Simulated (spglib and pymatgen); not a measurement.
# La5CuBi3: one structure

An unreduced description of a crystal follows.

```
CELL_PARAMETERS angstrom
      9.82389     0.00000     6.71671
      4.91194    -8.50774     0.00000
      9.82389     0.00000     0.00000
ATOMIC_POSITIONS crystal
  Bi 0.95261 0.52683 0.47426
  Bi 0.45261 0.14229 0.97426
  Bi 0.95261 0.14229 0.24334
  Bi 0.45261 0.75775 0.74334
  Bi 0.95261 0.75775 0.85880
  Bi 0.45261 0.52683 0.35880
  Cu 0.20261 0.14229 0.60880
  Cu 0.70261 0.14229 0.10880
  La 0.95261 0.88293 0.11816
  La 0.45261 0.40165 0.09944
  La 0.95261 0.40165 0.85880
  La 0.45261 0.88293 0.35880
  La 0.20261 0.80896 0.27546
  La 0.95261 0.14229 0.59944
  La 0.45261 0.14229 0.61816
  La 0.20261 0.47562 0.94213
  La 0.70261 0.47562 0.44213
  La 0.70261 0.80896 0.77546
```

Reduce this cell to its standard setting and name the space group.

Hexagonal, point group 6/mmm, Pearson symbol hP18; the primitive cell holds 18 atoms. Sites, in one of the equivalent choices of origin:

Space group P6₃/mcm (No. 193); a = 9.824 Å, b = 9.824 Å, c = 6.717 Å, α = 90.00°, β = 90.00°, γ = 120.00°

```
atom  site  symmetry       x       y       z
----  ----  --------  ------  ------  ------
La      4d       3.2  0.3333  0.6667  0.0000
La      6g       m2m  0.2594  0.2594  0.2500
Cu      2b      -3.m  0.0000  0.0000  0.0000
Bi      6g       m2m  0.6155  0.6155  0.2500
```

Coordinates from mp-1189076 of the Materials Project (computed, not measured). Worked out with spglib and pymatgen to 0.01 Å.
